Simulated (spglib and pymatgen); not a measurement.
Space group P2₁/c (No. 14); a = 6.937 Å, b = 6.845 Å, c = 7.022 Å, α = 90.00°, β = 115.61°, γ = 90.00°

```
atom  site  symmetry       x       y       z
----  ----  --------  ------  ------  ------
Bi      4e         1  0.6533  0.1398  0.3258
Bi      4e         1  0.1458  0.3614  0.3784
Ir      4e         1  0.2713  0.0012  0.2890
```

### Question
Generate every atomic position in the conventional cell.

### Answer
12 atoms, in fractional coordinates:

```
atom       x       y       z
----  ------  ------  ------
Bi    0.3467  0.6398  0.1742
Bi    0.3467  0.8602  0.6742
Bi    0.6533  0.1398  0.3258
Bi    0.6533  0.3602  0.8258
Bi    0.1458  0.1386  0.8784
Bi    0.1458  0.3614  0.3784
Bi    0.8542  0.6386  0.6216
Bi    0.8542  0.8614  0.1216
Ir    0.2713  0.0012  0.2890
Ir    0.2713  0.4988  0.7890
Ir    0.7287  0.5012  0.2110
Ir    0.7287  0.9988  0.7110
```

Structure: Materials Project mp-1101783, relaxed with DFT. Worked out with spglib and pymatgen to 0.01 Å.
